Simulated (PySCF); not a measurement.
dichlorodifluoromethane (CCl2F2), SMILES FC(F)(Cl)Cl. Coordinates come from a PBE0-D3(BJ)/def2-SVP optimisation.

Method: PBE0-D3(BJ)/def2-SVP (PySCF 2.14.0).

Harmonic wavenumbers (cm⁻¹): 265, 327, 443, 446, 466, 689, 927, 1169, 1254. Rotational constants (GHz): 4.121, 2.607, 2.203; symmetry number 2.

Problem. Work out the zero-point energy and the ideal-gas rigid-rotor harmonic-oscillator thermochemistry at 298.15 K and 1 atm.

Solution. ZPE = ½ Σ hcν = ½ × 5986 cm⁻¹ = 8.56 kcal/mol. H − E(el) = 12.08 kcal/mol. Entropy in cal/(mol K): translation 40.28, rotation 25.63, vibration 5.80, total 71.72. G − E(el) = -9.30 kcal/mol. Cp = 17.09 cal/(mol K).
